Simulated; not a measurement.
# PbS2 monolayer (2H): a soft mode frozen in

Which phase does PbS2 monolayer (2H) fall into along its unstable mode, and how much energy does it gain?

Method: DFT LDA, scalar-relativistic, plane waves, PAW.

## (1) The starting structure

The cell holds 3 atoms: 1 Pb and 2 S. Its edges and angles: a = 3.666 Å, b = 3.666 Å, c = 30.000 Å, α = 90.0°, β = 90.0°, γ = 120.0°. Vacuum lies along c.

## (2) Response at finite wavevector

The cell comes from relaxations at this level that are not shown. Stability and thermal properties need the whole zone. Linear response on a 3×3×1 q mesh gives force constants as far as a supercell of that size would.

File input.yaml:

```yaml
crystal:
  lattice:
    - [3.6655333949, 0.0, 0.0]
    - [-1.8327666974, 3.1744450384, 0.0]
    - [0.0, 0.0, 30.0]
  atoms:
    - { symbol: Pb, position: [0.3333333333, 0.6666666667, 0.3333333333] }
    - { symbol: S, position: [0.6666666667, 0.3333333333, 0.388475928] }
    - { symbol: S, position: [0.6666666667, 0.3333333333, 0.2781907386] }
  periodic: [true, true, false]
kpoints:
  mp_grid: { grid: [12, 12, 1] }
hamiltonian:
  xc: lda
scf:
  occupations: { method: gaussian, width: 0.01 }
output:
  eigenvalues: true
phonons:
  method: dfpt
  qmesh: [3, 3, 1]
  temperatures: { t_max: 1000, t_step: 50 }
  qpath:
    path:
      - [0.0, 0.0, 0.0]
      - [0.5, 0.0, 0.0]
      - [0.33333333, 0.33333333, 0.0]
      - [0.0, 0.0, 0.0]
    npoints: 10
```

Run with:

```console
$ dft run input.yaml --threads 8 --pin off --max-ram 14336MiB --backend cpu --events-out ev --progress --plain --runs-dir out
```

Numbers of over 12 decimals in the logs are rounded to 6 here.

Log:

```text
Engine: dft, aarch64-unknown-linux-gnu
Pseudopotentials: kind: paw
Pseudopotential: Pb, paw, valence charge 14, recommended cutoff 420 eV (normal), Pb.paw
Pseudopotential: S, paw, valence charge 6, recommended cutoff 420 eV (normal), S.paw
Functional definition: SPW92
  exchange = slater_x
  correlation = pw_c
Crystal: 3 atoms, lattice volume = 349.081 Å³
Basis set: ecut = 420 eV, 6785 PW (Γ), exchange–correlation on 50×50×432 points (8 copies of the dense FFT grid, shifted against one another)
Bands: 17, of which v1, the nominal top of the filled ones, is band 13 counted from 1 (12 counted from 0)
Symmetry: 12 space group operations
k-points: 19 of 144 (time reversal used)
Non-local potential: Pb, projectors of the file, l = 0: 2, l = 1: 2, l = 2: 2, l = 3: 2
Non-local potential: S, projectors of the file, l = 0: 2, l = 1: 2, l = 2: 2
PAW form: soft (Blöchl's): semilocal exchange-correlation on the pseudo side does not see the compensation charge
PAW frozen core: Pb, regenerated for the run's functional, and the local potential with it (the file was generated under x = pbe(κ = 0.804, μ = 0.219515), c = pbe(β = 0.066725))
PAW frozen core: S, regenerated for the run's functional, and the local potential with it (the file was generated under x = pbe(κ = 0.804, μ = 0.219515), c = pbe(β = 0.066725))
PAW one-centre angular grid: Pb, 590 points (default); XC on 64 Gauss nodes
PAW one-centre angular grid: S, 110 points (default); XC on 64 Gauss nodes
Initial density: superposition of atomic densities (neutral atoms: chi_scale 0, normalization atom), corrected by the library's trained network
Initial wavefunctions: pseudopotential atomic-orbital guess
Functional: x = slater, c = lda
SCF iter   1: F=—  HF=-13340.519089 eV  |F-HF|=—  |Δ(HF+E_count)|=         —  Δρ=2.38e-3  dr2=1.40e-2  ethr=1.77e-3  ⟨swp⟩=16.7  Hψ=3539  notcnv=0
preconditioner: auto → none  [insulator: Δε(μ)=0.067 eV  Ē_g=13.364 eV  σ=0.010 eV  W_gap=1.00  n_scr=16 (ndim 8)  ℏωp=10.1 eV  f_vac=0.763  D(μ)=0.00/eV (n_scr^D=0)  ε∞_Penn≈1.6]
SCF iter   2: F=—  HF=-13340.516279 eV  |F-HF|=—  |Δ(HF+E_count)|=   2.81e-3  Δρ=9.13e-4  dr2=1.95e-3  ethr=5.38e-5  ⟨swp⟩=3.9  Hψ=936  notcnv=0
SCF iter   3: F=—  HF=-13340.517297 eV  |F-HF|=—  |Δ(HF+E_count)|=   1.02e-3  Δρ=3.07e-4  dr2=8.84e-4  ethr=7.49e-6  ⟨swp⟩=4.1  Hψ=882  notcnv=0
SCF iter   4: F=—  HF=-13340.517227 eV  |F-HF|=—  |Δ(HF+E_count)|=   7.00e-5  Δρ=1.42e-4  dr2=1.38e-4  ethr=3.40e-6  ⟨swp⟩=3.4  Hψ=607  notcnv=0
SCF iter   5: F=—  HF=-13340.517242 eV  |F-HF|=—  |Δ(HF+E_count)|=   1.49e-5  Δρ=3.94e-5  dr2=1.01e-5  ethr=5.31e-7  ⟨swp⟩=2.7  Hψ=523  notcnv=0
SCF iter   6: F=—  HF=-13340.517248 eV  |F-HF|=—  |Δ(HF+E_count)|=   5.58e-6  Δρ=7.95e-6  dr2=2.56e-7  ethr=3.89e-8  ⟨swp⟩=3.1  Hψ=591  notcnv=0
SCF iter   7: F=—  HF=-13340.517308 eV  |F-HF|=—  |Δ(HF+E_count)|=   6.03e-5  Δρ=3.08e-6  dr2=2.54e-8  ethr=9.84e-10  ⟨swp⟩=3.3  Hψ=738  notcnv=0
SCF iter   8: F=—  HF=-13340.517308 eV  |F-HF|=—  |Δ(HF+E_count)|=   1.01e-8  Δρ=3.89e-7  dr2=7.13e-10  ethr=9.78e-11  ⟨swp⟩=2.7  Hψ=655  notcnv=0
SCF iter   9: F=—  HF=-13340.517308 eV  |F-HF|=—  |Δ(HF+E_count)|=  5.68e-10  Δρ=1.55e-7  dr2=1.02e-10  ethr=2.74e-12  ⟨swp⟩=3.4  Hψ=741  notcnv=0
SCF iter  10: F=-13340.517308 eV  HF=-13340.517308 eV  |F-HF|=3.64e-12  |Δ(HF+E_count)|=  3.64e-12  Δρ=2.69e-8  dr2=3.07e-12  ethr=1.00e-12  ⟨swp⟩=10.1  Hψ=2724  notcnv=0
SCF 1 converged in 10 iterations: F = -13340.517308 eV  dr2 = 3.07e-12
  greatest PAW one-centre occupation: 0.983 electrons in one spin orbital (limit 2), on the Pb atom at site 0 (counted from 0), in its partial waves of l = 2
NSCF: frozen V_eff on 19 k-points
NSCF: frozen V_eff on 43 k-points
DFPT response loops at q = (0, 0, 0) (fractional): preconditioner auto → none (the input reference at scf.mixing.eps_inf says where Resta's filter doesn't serve); β = 0.50; Broyden in place of MSR1
NSCF: frozen V_eff on 156 k-points
DFPT response loops at q = (0, 0.333333, 0) (fractional): mixed as the last ones told, above
NSCF: frozen V_eff on 156 k-points
DFPT response loops at q = (0.333333, 0.333333, 0) (fractional): mixed as the last ones told, above
SCF converged after 10 iterations
Free energy (F): -13340.517308 eV
Harris-Foulkes:  -13340.517308 eV  (|F-HF|=3.64e-12)
Internal energy: -13340.517308 eV  (E = F + TS)
E sigma→0 (E₀):  -13340.517308 eV
Fermi energy:    -6.577066 eV
--- Per-component energies (eV) ---
  E_band       = -418.115831
  E_kinetic    = 504.174029
  E_local      = -33213.683788  (includes V_loc(G=0)·N_el)
  E_nonlocal   = 416.051775
  E_hartree    = 16269.030373
  E_xc         = -407.982292
  E_vxc        = -304.640500  (∫ρ·V_xc dr)
  E_paw        = -11246.689221  (= ΣΔE_a)
  E_vpaw       = -358.078148  (= ΣTr[D̂ρ^β])
  E_aug_tail   = 0.000049  (compensation charges beyond the density's cutoff)
  E_ewald      = 14338.353087
  E_core_change = 0.228681  (= ΣΔE_core)
  E_smearing   = -0.000000  (= −TS)
  E_closure    = 0.000000  (closes the sum)
  Σ components = -13340.517308   (vs F -13340.517308, Δ=0.00e0)
--- Band table (eV; the first three rows and the last of 19) ---
  k-point 0: bands = [... 9 lower, -7.2059, -7.2059, -6.6121, -6.6121, -6.2203, -2.2493, -1.3067, -1.3067]
  k-point 1: bands = [... 9 lower, -7.8343, -7.3325, -6.9475, -6.6455, -5.7714, -1.8921 (-1.8921°), -1.7592, -1.1823]
  k-point 2: bands = [... 9 lower, -8.1484, -7.6494, -7.4762, -6.7342, -5.4153, -2.4590, -1.2290, -0.9286]
  k-point 18: bands = [... 9 lower, -9.9813, -9.5633, -8.4717, -6.7476, -5.7521, -3.6939, 0.0744, 0.1363]
  ° read free of the cell's end (the report's vacuum.weakly_bound_levels)
--- Phonons (Γ-DFPT): 4 representative perturbations + reference (Σ response iterations 20) ---
  ASR residual: 3.132e-5 → 0.000e0 eV/Å²; symmetrization residual: 9.370e-6 eV/Å²
  ASR residual per site (eV/Å²): 2.06e-5 3.13e-5 3.13e-5
  Γ frequencies (cm⁻¹): -141.82 -141.82 0.00 0.00 0.00 167.67 167.67 279.66 327.33
--- Phonons (arbitrary-q DFPT): 3 irreducible q on the 3×3×1 mesh ---
  q = [0.0000, 0.0000, 0.0000] (star 1, of the zone-centre solve; hermiticity 1.33e-6, symmetrization 3.04e-11): -141.82 -141.82 -0.00 0.00 0.00 167.67 167.67 279.66 327.33
  q = [0.0000, 0.3333, 0.0000] (star 6, 6 solved perturbations on 78 of 144 k-point pairs; hermiticity 2.08e-6, symmetrization 4.26e-10): -122.65 -13.06 58.95 123.38 164.28 179.71 230.43 232.13 319.85
  q = [0.3333, 0.3333, 0.0000] (star 2, 4 solved perturbations in 218 linear systems a pass and spin channel, the states on 78 of 144 k-point pairs; hermiticity 1.59e-6, symmetrization 1.23e-7): 10.97 101.11 122.49 152.17 153.85 209.43 214.13 223.47 315.53
  sum rule: each row above includes the acoustic sum rule's correction from the zone centre's row sums; it moved no ω² by more than (0.52 cm⁻¹)²
  mesh force constants: q→R imaginary residual 0.00e0; ASR residual 3.132e-5 → 0.000e0 eV/Å²; symmetrization residual 8.882e-15 eV/Å²
  interpolated dispersion: 31 rows × 9 modes
  density of states and harmonic sums: on the 21×21×1 q-mesh, interpolated from the force constants of a 3×3×1 supercell (no non-analytic term)
  largest difference from the sums on the solved wave vectors: F 1.41e-1 eV, S 1.87e-4 and C_V 5.13e-5 eV/K
  zero-point energy: 0.081649 eV/cell   skipped modes (ω ≤ 0): 69, of them read as no rigid motion or as one in doubt: 66 (1.351e0 modes/cell left out, lowest -141.82 cm⁻¹)   left out of the sums: 1.51e-1 of the cell's modes: C_V's classical limit lies that fraction below 3 k_B per atom; for a crystal, a wire or a layer, F and S can be off by more, and a phonons.interpolated_qmesh denser along its periods is the remedy for the sampling
```

The job ended after 1.7 min (8 threads of Arm Neoverse V2, shared host; peak memory 1.6 GiB; 13 min of CPU time).

Reading the cycles: dr2 is the Hartree energy of the density residual (eV), the measure of convergence; HF is the Harris–Foulkes estimate of the energy, which meets the free energy F at convergence.

This step gave:

```
gap on the k-mesh                                       : 0.07054 eV
sum-rule residual before enforcement                    : 3.13e-5 eV/Å²
lowest frequency on the path                            : -141.8 cm⁻¹
point group                                             : -6m2
highest frequency on the path or at a solved wavevector : 327.3 cm⁻¹
area per atom                                           : 3.879 Å²
highest optical mode at the zone centre (no LO-TO term) : 327.3 cm⁻¹
lowest optical zone-centre mode                         : -141.8 cm⁻¹
lowest mode on the q mesh (acoustic modes at Γ apart)   : -141.8 cm⁻¹
```

Frequencies (cm⁻¹) solved at each irreducible wavevector; negative means imaginary. Frequencies by wavevector, by row:

```csv
q in reciprocal lattice units,star,mode 1,mode 2,mode 3,mode 4,mode 5,mode 6,mode 7,mode 8,mode 9
0 0 0,1,-141.8,-141.8,0,0,0,167.7,167.7,279.7,327.3
0 0.3333 0,6,-122.7,-13.1,59,123.4,164.3,179.7,230.4,232.1,319.9
0.3333 0.3333 0,2,11,101.1,122.5,152.2,153.8,209.4,214.1,223.5,315.5
```

Interpolated from a 3×3×1 q mesh, without the LO-TO term. Phonon branches along the path, in cm⁻¹:

```
  point  branch 1  branch 2  branch 3  branch 4  branch 5  branch 6  branch 7  branch 8  branch 9
      Γ      -142      -142         0         0         0       168       168       280       327
halfway      -131       -37        51        99       110       176       214       248       322
      M      -111        21        63       145       182       206       218       244       318
halfway       -63        70        80       136       194       195       214       237       317
      K        11       101       122       152       154       209       214       224       316
halfway      -115        12        64       105       128       184       218       240       321
      Γ      -142      -142         0         0         0       168       168       280       327
```

The phonon branches as a text plot (rows in cm⁻¹):

```
    318 |********************************************************
    298 |
    278 |*****                                             ******
    259 |     ****                                    *****
    239 |         ********************       *****  **
    220 |         ************************************
    200 |       **      **************************    *****
    181 |   **********************  ****     *******************
    161 |*****                          *****     **       ******
    142 |           **  *************   *
    122 |           ****             *****************
    103 |         **                 **********     **
     83 |       **                ****       *****    ***
     63 |     ****  ****************           *******   **
     44 |   ********            **                **  *******
     24 | ****          ********                           *****
      5 |***                            ***         **       ****
    -15 |           ****              **   **
    -34 |         **                 *       **       ***
    -54 |       **                 **
    -73 |                         *            ***       **
    -93 |     **                **                **
   -112 |   **        **********                    **     **
   -132 |*************                                ***********
         Γ                   M           K                      Γ
```

Symmetry leaves 3 wavevectors to solve. The lowest mode among them, the acoustic zeros apart, lies at Γ and is imaginary, 141.8i cm⁻¹, so the energy falls along it.

## (3) The mode frozen in, largest atomic shift 0 Å

The mode followed lies at Γ with frequency 141.8i cm⁻¹ and is 2-fold degenerate, the softest among the wavevectors solved. At small amplitude the distorted cell has space group no. 1 by a symmetry search on the positions. The undistorted cell that holds it gives the zero of energy on the same k mesh.

input.yaml, the sections that differ from step 2:

```yaml
output:
  forces: true
  stress: true
  eigenvalues: true
# crystal, kpoints, hamiltonian, scf: as in step 2
# phonons: removed
```

Log:

```text
[...]
Crystal: 3 atoms, lattice volume = 349.081 Å³
Basis set: ecut = 420 eV, 6785 PW (Γ)
Bands: 17, of which v1, the nominal top of the filled ones, is band 13 counted from 1 (12 counted from 0)
Symmetry: 12 space group operations
[...]
k-points: 19 of 144 (time reversal used)
[...]
k-point 0: bands = [... 9 lower, -7.2058, -7.2058, -6.6119, -6.6119, -6.2201, -2.2491, -1.3066, -1.3066]
  k-point 1: bands = [... 9 lower, -7.8341, -7.3324, -6.9473, -6.6454, -5.7713, -1.8919 (-1.8919°), -1.7591, -1.1822]
  k-point 2: bands = [... 9 lower, -8.1483, -7.6492, -7.4760, -6.7340, -5.4151, -2.4588, -1.2288, -0.9285]
  k-point 18: bands = [... 9 lower, -9.9811, -9.5631, -8.4715, -6.7475, -5.7520, -3.6937, 0.0746, 0.1364]
  ° read free of the cell's end (the report's vacuum.weakly_bound_levels)
[key lines of the parts left out:]
SCF converged after 7 iterations
Free energy (F): -13340.517313 eV
Fermi energy:    -6.576916 eV
P = ½ c Tr σ = 0.0016 N/m
```

Wall time 1.5 s (8 threads); peak memory 0.63 GiB; 9.8 s of CPU time.

This step gave:

| Item | Value |
| --- | --- |
| gap on the k-mesh | 0.07051 eV |
| energy from the undistorted cell | 0 meV/atom |

## (4) The mode frozen in, largest atomic shift 0.32 Å

The atoms are moved along the unstable eigenvector, the largest shift by 0.32 Å, with the cell fixed.

input.yaml, the sections that differ from step 3:

```yaml
crystal:
  lattice:
    - [3.6655333949, 0.0, 0.0]
    - [-1.8327666974, 3.1744450384, 0.0]
    - [0.0, 0.0, 30.0]
  atoms:
    - { symbol: Pb, position: [0.3333333333, 0.6666666667, 0.3333333333] }
    - { symbol: S, position: [0.5970609858, 0.2353836312, 0.388475928] }
    - { symbol: S, position: [0.7362723475, 0.4312830355, 0.2781907386] }
  periodic: [true, true, false]
# kpoints, hamiltonian, scf, output: as in step 3
```

Log:

```text
[...]
Crystal: 3 atoms, lattice volume = 349.081 Å³
Basis set: ecut = 420 eV, 6785 PW (Γ)
Bands: 17, of which v1, the nominal top of the filled ones, is band 13 counted from 1 (12 counted from 0)
Symmetry: 1 space group operations
[...]
k-points: 74 of 144 (time reversal used)
[...]
--- Band table (eV; the first three rows and the last of 74) ---
  k-point 0: bands = [... 9 lower, -7.2637, -6.9905, -6.5486, -6.4494, -5.8302, -2.4500, -1.0271, -0.8088]
  k-point 1: bands = [... 9 lower, -7.5420, -7.3255, -6.7991, -6.5054, -5.5100, -2.1792, -1.2090, -0.8965]
  k-point 2: bands = [... 9 lower, -8.0780, -7.6406, -7.2942, -6.6105, -5.2278, -2.2866, -1.1749, -0.6588]
  k-point 73: bands = [... 9 lower, -10.0807, -8.4207, -7.2606, -6.8195, -5.9908, -3.1730, -2.6212, 0.1311]
[key lines of the parts left out:]
SCF converged after 9 iterations
Free energy (F): -13340.608596 eV
Fermi energy:    -6.243185 eV
P = ½ c Tr σ = 1.0540 N/m
```

It took 5.7 s on 8 threads; peak memory 0.89 GiB.

Numbers from this step:

```
gap on the k-mesh                : 0.4124 eV
energy from the undistorted cell : -30.43 meV/atom
```

The energy, extrapolated to zero smearing, is -30.43 meV/atom against the undistorted cell.

## (5) Energy along the mode, all amplitudes (two of the runs are shown above)

An imaginary frequency means negative curvature, so the energy should fall and then rise again as anharmonic terms take over.

Numbers from this step:

```
depth at the lowest point sampled  : 30.43 meV/atom
largest atomic shift at that point : 0.32 Å
```

Table of energy from the parent by largest atomic shift:

```
largest atomic shift (Å)  energy from the parent (meV/atom)
                   0.000                                  0
                   0.040                              -1.24
                   0.080                              -4.71
                   0.140                              -12.6
                   0.220                              -23.9
                   0.320                              -30.4
                   0.450                              -11.8
                   0.600                               63.7
```

Displacement at unit largest shift by atom:

```
atom  x (Å)  y (Å)  z (Å)  size
 Pb1   0.00   0.00   0.00  0.00
  S2  -0.24  -0.97   0.00  1.00
  S3   0.24   0.97   0.00  1.00
```

The lowest of the steps tried is at 0.32 Å, 30.4 meV/atom below the parent; the bottom of the well need not coincide with a step.

[end of part 1 of 3]

[Logs are printed without paths, hosts, clocks, repeated set-up lines and the standing remarks that a program may print on its own settings, such as how far it seeks lower states.]

[Hosts, paths, dates, database ids (printed as entryN), source tags and the programs' standing remarks are cut or masked in the printed files.]
